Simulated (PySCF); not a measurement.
Gas-phase reaction: H₂S + 2 CH₂ = (CH₃)₂S

Energies from PySCF (xtb for GFN2), thermal terms from the rigid-rotor harmonic-oscillator model, ideal gas at 1 bar. † marks an energy on the PBE0/def2-TZVP geometry and frequencies; other levels use their own. MP2 freezes the core. Open shells (unrestricted): CH₂ (multiplicity 3); the rest are closed-shell singlets. GFN2 has no spin-polarisation term. B3LYP is the form with VWN-RPA correlation. MP2 isn't extrapolated to the basis-set limit.

| level | ΔH°(298 K), kJ |
|---|---|
| B3LYP/def2-TZVP† | -773 |
| GFN2-xTB | ___ |
| HF/def2-TZVP† | -509 |
| MP2/def2-SVP† | -766 |
| PBE/def2-TZVP† | -809 |
| PBE0/def2-TZVP | -791 |
| r2SCAN/def2-TZVP† | -757 |
| LDA/def2-TZVP† | ___ |
| ωB97M-V/def2-TZVP† | ___ |
| ωB97X-V/def2-TZVP† | ___ |

### Question
What belongs in the gaps?

### Answer

- GFN2-xTB, ΔH°(298 K), kJ: -1096
- LDA/def2-TZVP†, ΔH°(298 K), kJ: -944
- ωB97M-V/def2-TZVP†, ΔH°(298 K), kJ: -808
- ωB97X-V/def2-TZVP†, ΔH°(298 K), kJ: -825
